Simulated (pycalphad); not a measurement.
Source of the numbers: pycalphad with the COST 507 light-alloy database (1999); pressure 1 atm. The database dates from 1999; later assessments differ in places, in temperatures and in the compounds included. Amounts are mole fractions of atoms. Diffusion is slow at the low end, where real alloys seldom reach equilibrium.

### Question
Give the equilibrium state of Al-0.45Cu-8.52Li (at.%) at 750 K.

### Answer
```
T = 750.00 K, P = 101325 Pa, N = 1 mol of atoms
G = -30996 J/mol, H = 10150 J/mol, S = 54.86 J/(mol K)  (SER reference)
chemical potentials (J/mol): Al -28066, Cu -81696, Li -59626
phase             fraction      x(Al)      x(Cu)      x(Li)
FCC_A1              0.9834     0.9160     0.0027     0.0812
ALCULI_T2           0.0166     0.5700     0.1100     0.3200
```

### Question
Give the equilibrium state of Al-0.45Cu-8.52Li (at.%) at 425 K.

### Answer
```
T = 425.00 K, P = 101325 Pa, N = 1 mol of atoms
G = -15929 J/mol, H = -363 J/mol, S = 36.63 J/(mol K)  (SER reference)
chemical potentials (J/mol): Al -12671, Cu -74161, Li -47654
phase             fraction      x(Al)      x(Cu)      x(Li)
FCC_A1              0.8311     0.9862   2.44e-06     0.0138
ALLI                0.1281     0.5266       none     0.4734
ALCULI_T2           0.0409     0.5700     0.1100     0.3200
```

Database names, with the compositions (at.%) that they take in these runs: ALCULI_T2: Al 57 Li 32 Cu 11; ALLI: Al 53 Li 47. FCC_A1 is fcc. An entry "none" or "no" means that the model of the phase leaves that element out.
